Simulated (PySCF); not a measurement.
Gas-phase reaction: 4 HCHO (formaldehyde) + C4H8 (cyclic) = 4 CH3CHO (ethanal)

Computed with PySCF (xtb for GFN2) and rigid-rotor harmonic-oscillator thermochemistry at 1 bar. 'Table' is the NASA 1993 thermochemical table (part measured, part estimated). † marks an energy on the PBE0/def2-TZVP geometry and frequencies; other levels use their own. 6-31G* has spherical d functions here. All species are closed-shell singlets. The harmonic model lacks anharmonicity and excited electronic states, which grow with temperature; levels with a mode under 35 cm⁻¹ are left out. Internal rotation in CH3CHO (ethanal) is treated as a harmonic vibration of one conformer, which makes the entropy rough. The table's entry may be an old estimate for C4H8 (cyclic) (not checked at source).

```
level            ΔH°(298 K), kJ  minus table  ΔG°(1800 K), kJ
---------------  --------------  -----------  ---------------
table                    -258.8            -           -121.9
BLYP/def2-TZVP†          -261.5         -2.7           -128.0
GFN2-xTB                 -253.4          5.4           -114.7
HF/6-31G*                -258.1          0.7           -123.2
HF/def2-TZVP†            -254.6          4.2           -121.0
PBE0/def2-TZVP           -269.7        -10.9           -136.2
```
